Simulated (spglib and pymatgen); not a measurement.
# La₂MgNiO₆ in R-3

Space group R-3, hexagonal axes (No. 148); a = 5.526 Å, b = 5.526 Å, c = 13.170 Å, α = 90.00°, β = 90.00°, γ = 120.00°

```csv
atom,site,symmetry,x,y,z
La,6c,3.,0.0000,0.0000,0.2485
Mg,3b,-3.,0.0000,0.0000,0.5000
Ni,3a,-3.,0.0000,0.0000,0.0000
O,18f,1,0.2196,0.3171,0.0815
```

Task: State what symmetry allows for the dielectric, piezoelectric and elastic tensors.

Result: Point group: -3
Centre of inversion: yes
Chiral (Sohncke) group: no
Spontaneous polarisation: forbidden
Dielectric tensor: 2 independent; non-zero ε11, ε22, ε33
Piezoelectric tensor: all zero
Elastic tensor: 7 independent; non-zero C11, C12, C13, C14, C15, C22, C23, C24, C25, C33, C44, C46, C55, C56, C66

(Cartesian frame: a along x, b in the xy plane; Voigt indices.)

The structure is the DFT-relaxed one (GGA, GGA+U or r2SCAN) of Materials Project entry mp-1391671. By spglib and pymatgen, symprec 0.01 Å.
